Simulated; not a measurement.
Ge, cell Ge64, held well above this temperature first [in the run: it was liquid; mean temperature 1702 K (target 1700 K); density 4.96 g/cm³; one k-point, which a denser mesh shifts by 0.0 GPa in pressure and 0.09 eV/Å in forces].  Bonds are counted up to Ge-Ge 3.98 Å.

**Question.** What distribution of Ge-Ge-Ge angles does PBE give?

**Answer.** mean 96°, standard deviation 34°.
(angle (°), p (1/°)): (1.5, 0.0000); (4.5, 0.0000); (7.5, 0.0000); (10.5, 0.0000); (13.5, 0.0000); (16.5, 0.0000); (19.5, 0.0000); (22.5, 0.0000); (25.5, 0.0000); (28.5, 0.0000); (31.5, 0.0000); (34.5, 0.0003); (37.5, 0.0019); (40.5, 0.0048); (43.5, 0.0077); (46.5, 0.0096); (49.5, 0.0103); (52.5, 0.0102); (55.5, 0.0099); (58.5, 0.0094); (61.5, 0.0090); (64.5, 0.0088); (67.5, 0.0087); (70.5, 0.0084); (73.5, 0.0087); (76.5, 0.0088); (79.5, 0.0088); (82.5, 0.0090); (85.5, 0.0091); (88.5, 0.0092); (91.5, 0.0094); (94.5, 0.0093); (97.5, 0.0093); (100.5, 0.0095); (103.5, 0.0093); (106.5, 0.0092); (109.5, 0.0090); (112.5, 0.0088); (115.5, 0.0086); (118.5, 0.0084); (121.5, 0.0079); (124.5, 0.0078); (127.5, 0.0075); (130.5, 0.0070); (133.5, 0.0066); (136.5, 0.0065); (139.5, 0.0060); (142.5, 0.0058); (145.5, 0.0054); (148.5, 0.0049); (151.5, 0.0046); (154.5, 0.0041); (157.5, 0.0037); (160.5, 0.0031); (163.5, 0.0027); (166.5, 0.0022); (169.5, 0.0017); (172.5, 0.0012); (175.5, 0.0007); (178.5, 0.0002)
